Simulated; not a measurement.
HNa, triplet, at the geometry of the source list (a higher spin typed on purpose: for a closed-shell molecule this is an excited state). Base run: R2SCAN/def2-SVP.

The input:
Input for the program:
```yaml
crystal:
  periodic: [false, false, false]
  atoms:
    - {symbol: Na, position_ang: [0.43450000, 0.13180000, -0.63540000]}
    - {symbol: H, position_ang: [-0.43450000, -0.13180000, 0.63540000]}
basis:
  gaussian:
    orbitals: def2-SVP
hamiltonian:
  xc: r2scan
magnetization: {spin_polarized: true, initial_magnetization: 2}
```

Each row names what was changed in the base input (with any setting that the change needs).

| change | basis functions | E (Eh) |
|---|---|---|
| base | 20 | -162.63001 |
| basis = STO-3G | … | … |
| basis = pcseg-0 | 12 | -162.47814 |
| basis = 3-21G | … | … |
| basis = def2-SV(P) | 17 | -162.62866 |
| basis = 6-31G* | 21 | -162.67589 |
| basis = cc-pVDZ | 23 | -162.68939 |
| basis = def2-SVPD | 26 | -162.63135 |
| basis = pcseg-2 | 33 | -162.69605 |
| basis = pc-2 | 33 | -162.69683 |
| basis = 6-311+G(2d,p) | … | … |
| basis = def2-TZVPP | 46 | -162.69185 |
| basis = cc-pVTZ | … | … |

Problem. Fill in the missing entries.

Solution. 
- basis = STO-3G, basis functions: 10
- basis = STO-3G, E (Eh): -160.43710
- basis = 3-21G, basis functions: 15
- basis = 3-21G, E (Eh): -161.65333
- basis = 6-311+G(2d,p), basis functions: 41
- basis = 6-311+G(2d,p), E (Eh): -162.68441
- basis = cc-pVTZ, basis functions: 48
- basis = cc-pVTZ, E (Eh): -162.69712

Totals compare only among sets that treat the same electrons; sets with core potentials leave the core out.
